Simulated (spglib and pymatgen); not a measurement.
Here is the system:

```
Er2Co3Ge5
1.0
    5.44963    -5.84154     0.00000
    5.44963     5.84154     0.00000
   -2.78597     0.00000     4.95428
Er Co Ge
4 6 10
Direct
  0.12726   0.40516   0.76712
  0.87274   0.59484   0.23288
  0.59484   0.87274   0.73288
  0.40516   0.12726   0.26712
  0.99585   0.00415   0.75000
  0.00415   0.99585   0.25000
  0.45755   0.73797   0.12050
  0.54245   0.26203   0.87950
  0.26203   0.54245   0.37950
  0.73797   0.45755   0.62050
  0.07658   0.26200   0.17398
  0.92342   0.73800   0.82602
  0.73800   0.92342   0.32602
  0.26200   0.07658   0.67398
  0.78454   0.21546   0.75000
  0.21546   0.78454   0.25000
  0.49041   0.50959   0.75000
  0.50959   0.49041   0.25000
  0.22929   0.77071   0.75000
  0.77071   0.22929   0.25000
```

Task: What is the symmetry of this crystal? Give space group, standard cell and sites.

Result: Monoclinic, point group 2/m, Pearson symbol mS40; the primitive cell holds 20 atoms. Sites, in one of the equivalent choices of origin:

Space group C2/c (No. 15); a = 10.8993 Å, b = 11.6831 Å, c = 5.6839 Å, α = γ = 90.00°, β = 119.35°

| atom | site | symmetry | x | y | z |
|---|---|---|---|---|---|
| Er | 8f | 1 | 0.2662 | 0.1389 | 0.2671 |
| Co | 4e | 2 | 0.0000 | 0.0042 | 0.2500 |
| Co | 8f | 1 | 0.0978 | 0.3598 | 0.1205 |
| Ge | 8f | 1 | 0.1693 | 0.0927 | 0.6740 |
| Ge | 4e | 2 | 0.0000 | 0.2155 | 0.2500 |
| Ge | 4e | 2 | 0.0000 | 0.5096 | 0.2500 |
| Ge | 4e | 2 | 0.0000 | 0.2293 | 0.7500 |

Structure: Materials Project mp-1006352, relaxed with DFT. Worked out with spglib and pymatgen to 0.01 Å.
